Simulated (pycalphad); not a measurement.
## Solubility of Ti in CBCC_A12 Mn

Source of the numbers: pycalphad with the COST 507 light-alloy database (1999); pressure 1 atm. The database dates from 1999; later assessments differ in places, in temperatures and in the compounds included. Diffusion is slow at the low end, where real alloys seldom reach equilibrium.

Each column gives the Ti content (wt.%) of the matrix in two-phase equilibrium with that one phase alone, all others suspended, so the columns of phases that are not stable there are metastable solubilities; "dissolved" means that the alloy named is a single phase.

```json
[
 {"T (K)": "500", "against LAVES_C14": "7.7", "stable phases of Mn-9.543Ti (wt.%)": "CBCC_A12 + LAVES_C14"},
 {"T (K)": "600", "against LAVES_C14": "8.4", "stable phases of Mn-9.543Ti (wt.%)": "CBCC_A12 + LAVES_C14"},
 {"T (K)": "690", "against LAVES_C14": "8.9", "stable phases of Mn-9.543Ti (wt.%)": "CBCC_A12 + LAVES_C14"},
 {"T (K)": "790", "against LAVES_C14": "9.5", "stable phases of Mn-9.543Ti (wt.%)": "CBCC_A12 + LAVES_C14"},
 {"T (K)": "890", "against LAVES_C14": "dissolved", "stable phases of Mn-9.543Ti (wt.%)": "CBCC_A12"},
 {"T (K)": "990", "against LAVES_C14": "dissolved", "stable phases of Mn-9.543Ti (wt.%)": "CBCC_A12"},
 {"T (K)": "1080", "against LAVES_C14": "dissolved", "stable phases of Mn-9.543Ti (wt.%)": "CBCC_A12"},
 {"T (K)": "1180", "against LAVES_C14": "dissolved", "stable phases of Mn-9.543Ti (wt.%)": "CBCC_A12"},
 {"T (K)": "1280", "against LAVES_C14": "dissolved", "stable phases of Mn-9.543Ti (wt.%)": "CBCC_A12"}
]
```

Database names, with the compositions (at.%) that they take in these runs: LAVES_C14: Mn 67 Ti 32. CBCC_A12 is α-Mn.
